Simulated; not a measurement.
Space group I4/mcm (No. 140); a = b = 5.621 Å, c = 5.331 Å, α = β = γ = 90.00°

```tsv
atom	site	symmetry	x	y	z
Si	8h	m.2m	0.3507	0.1493	0.0000
Rh	4a	422	0.0000	0.0000	0.2500
```

The cell is strained by +2 % along [010]; perpendicular directions and fractional coordinates are kept.

Give the symmetry of the changed crystal and its independent sites.

Orthorhombic, point group mmm (order 8, from 16), Pearson symbol oI12. Geometry alone; nothing is said of energy. Sites in one of the equivalent settings:

Space group Ibam (No. 72); a = 5.6206 Å, b = 5.7330 Å, c = 5.3310 Å, α = β = γ = 90.00°

| atom | site | symmetry | x | y | z |
|---|---|---|---|---|---|
| Si | 8j | ..m | 0.3507 | 0.1493 | 0.0000 |
| Rh | 4a | 222 | 0.0000 | 0.0000 | 0.2500 |

The structure was relaxed: r2SCAN, not spin-polarised, no dispersion term. This is a model phase: the elements were set into a structure type, and it need not exist. Worked out with spglib and pymatgen to 0.01 Å.
